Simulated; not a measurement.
FSi, charge +1, singlet, at a GFN2-xTB geometry (a state made from the parent by changing its charge); MP2/STO-3G.

Input for the program:
Input for the program:
```yaml
crystal:
  periodic: [false, false, false]
  atoms:
    - {symbol: Si, position_ang: [-0.00000000, -0.00000000, -0.60522188]}
    - {symbol: F, position_ang: [0.00000000, 0.00000000, 0.94145625]}
basis:
  gaussian:
    orbitals: STO-3G
total_charge: 1
magnetization: {spin_polarized: false}
correlation: {method: mp2, electrons: outside_noble_gas}
accuracy: high
```

Predict the main parts of the log of this run.


```
Functional definition: HF
224 factors; integrals over basis functions are off by at most 2.8e-8 eV
mean field evaluation 1: about -10429.1110 eV, gradient 2.9e1 eV
mean field evaluation 2: about -10429.1429 eV, gradient 2.9e1 eV
mean field evaluation 4: about -10434.0698 eV, gradient 1.5e0 eV
mean field evaluation 8: about -10434.0881 eV, gradient 5.6e-2 eV
mean field -10434.08808636 eV, -383.4456646949 hartree, gradient 4.2e-8 eV, S^2 0.000000; 0 other end points of the search recorded, 0 dependent functions left out
6 core orbitals not correlated
reference -10434.08808636 eV, -383.4456646949 hartree; 5, 5 occupied and 3, 3 virtual orbitals, 224 factors
second order -1.86329389 eV of doubles, -0.00000000 eV of singles
Total energy: -10435.95138025 eV, -383.5141394822 hartree
```
